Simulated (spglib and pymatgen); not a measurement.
Space group I4/mmm (No. 139); a = b = 3.8611 Å, c = 10.2067 Å, α = β = γ = 90.00°

| atom | site | symmetry | x | y | z |
|---|---|---|---|---|---|
| Ce | 2a | 4/mmm | 0.0000 | 0.0000 | 0.0000 |
| B | 4e | 4mm | 0.0000 | 0.0000 | 0.3526 |
| Rh | 4d | -4m2 | 0.0000 | 0.5000 | 0.2500 |
| C | 2b | 4/mmm | 0.0000 | 0.0000 | 0.5000 |

Question: What layers does a cut along (100) meet, and what is the surface unit cell?

Answer: Surface mesh 3.861 Å × 10.207 Å, angle 90.0°, area 39.41 Å². The stacking repeats (up to a lateral shift) every 1.931 Å. Layers (atoms within 0.1 Å grouped), per mesh:

```tsv
layer	height (Å)	atoms	gap to next (Å)
1	0.00	B2 C Ce Rh2	1.93
```

Coordinates from mp-6191 of the Materials Project (computed, not measured). Worked out with spglib and pymatgen to 0.01 Å.
